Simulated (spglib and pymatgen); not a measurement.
# GdCo4B in P6/mmm

Space group P6/mmm (No. 191); a = 5.047 Å, b = 5.047 Å, c = 6.766 Å, α = 90.00°, β = 90.00°, γ = 120.00°

```
atom  site  symmetry       x       y       z
----  ----  --------  ------  ------  ------
Gd      1b     6/mmm  0.0000  0.0000  0.5000
Gd      1a     6/mmm  0.0000  0.0000  0.0000
Co      2c      -6m2  0.3333  0.6667  0.0000
Co      6i       2mm  0.5000  0.5000  0.2854
B       2d      -6m2  0.3333  0.6667  0.5000
```

Problem. Describe the stacking of atomic layers parallel to (101) and the surface mesh of an ideal cut.

Solution. Surface mesh 5.047 Å × 8.441 Å, angle 107.4°, area 40.66 Å². The stacking repeats (up to a lateral shift) every 3.672 Å. Layers (atoms within 0.1 Å grouped), per mesh:

```csv
layer,height (Å),atoms,gap to next (Å)
1,0.00,B,0.18
2,0.18,Co2,0.26
3,0.44,Co,0.18
4,0.61,Co,0.61
5,1.22,Gd,0.61
6,1.84,Co,0.18
7,2.01,Co,0.26
8,2.27,Co2,0.18
9,2.45,B,0.61
10,3.06,Gd,0.61
```

The structure is the DFT-relaxed one (GGA, GGA+U or r2SCAN) of Materials Project entry mp-13268. By spglib and pymatgen, symprec 0.01 Å.
